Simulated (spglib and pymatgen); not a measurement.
A powder of Yb$_{2}$Fe$_{12}$P$_{7}$ is hexagonal.

Simulated powder pattern, Cu Kα, λ = 1.54184 Å (kinematic, ideal powder, no thermal factors, no anomalous dispersion; the 18 strongest lines at most, above 1 %, up to 2θ = 90°):

```csv
2θ (°),I/Imax (%)
19.81,7.6
27.21,16
30.47,11
33.89,8.8
34.67,12
39.56,100
40.25,11
41.97,10.0
42.99,6.4
46.82,8.2
49.27,11
50.49,17
54.15,16
57.71,12
65.43,6.0
69.11,9.5
77.18,11
87.51,9.6
```

### Question
What lattice and cell parameters give these lines?

### Answer
Centring P, a = b = 8.962 Å, c = 3.616 Å, α = β = 90.00°, γ = 120.00°. Lines: 19.81° (1 1 -2 0), 27.21° (1 0 -1 1), 30.47° (1 2 -3 0)+(2 1 -3 0), 33.89° (2 0 -2 1), 34.67° (3 0 -3 0), 39.56° (1 2 -3 1)+(2 1 -3 1), 40.25° (2 2 -4 0), 41.97° (3 1 -4 0)+(1 3 -4 0), 42.99° (3 0 -3 1), 46.82° (4 0 -4 0), 49.27° (1 3 -4 1)+(3 1 -4 1), 50.49° (0002), 54.15° (4 1 -5 0)+(1 4 -5 0), 57.71° (2 3 -5 1)+(3 2 -5 1), 65.43° (5 0 -5 1), 69.11° (4 2 -6 1)+(2 4 -6 1), 77.18° (4 1 -5 2)+(1 4 -5 2), 87.51° (1 2 -3 3)+(2 1 -3 3). The structure behind the pattern has space group P-6 (No. 174); the lines alone need not fix it.

Structure: Materials Project mp-1191755, relaxed with DFT. Analysis: spglib and pymatgen, 0.01 Å.
